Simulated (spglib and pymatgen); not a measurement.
# Nd5As2ClO10 in C2/m

Space group C2/m (No. 12); a = 12.5344 Å, b = 5.7422 Å, c = 9.1167 Å, α = γ = 90.00°, β = 116.25°

```tsv
atom	site	symmetry	x	y	z
Nd	4i	m	0.4997	0.0000	0.2920
Nd	4i	m	0.2464	0.5000	0.1276
Nd	2a	2/m	0.0000	0.0000	0.0000
As	4i	m	0.2149	0.0000	0.3926
Cl	2c	2/m	0.5000	0.5000	0.5000
O	8j	1	0.3795	0.2464	0.0842
O	8j	1	0.1413	0.2356	0.2467
O	4i	m	0.3602	0.0000	0.3993
```

Question: How many optical modes are there at Γ, of which symmetry, and which show in IR and Raman spectra?

Answer: Point group 2/m, 18 atoms in the primitive cell, 54 modes. Γ = 14Ag + 10Bg + 12Au + 18Bu. Acoustic: Au + 2Bu. IR active: 11Au + 16Bu. Raman active: 14Ag + 10Bg. Silent: none. (Labels as in phonopy's character tables, standard setting.)

Coordinates from mp-558340 of the Materials Project (computed, not measured). Analysis: spglib and pymatgen, 0.01 Å.
